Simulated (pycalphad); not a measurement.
Source of the numbers: pycalphad with the COST 507 light-alloy database (1999); pressure 1 atm. The data set is of 1999 and partly superseded. Amounts are mole fractions of atoms. Kinetics are ignored, which matters at the lower temperatures.

### Question
Give the equilibrium state of Zn-41.4Al (at.%) at 77 °C.

### Answer
hcp (Zn), fraction 0.581, with 0.07 Al at.%; fcc, fraction 0.419, with 98.7 Al at.%.

### Question
Give the equilibrium state of Zn-41.4Al (at.%) at 477 °C.

### Answer
liquid, fraction 0.844, with 35.5 Al at.%; fcc, fraction 0.156, with 73.2 Al at.%.
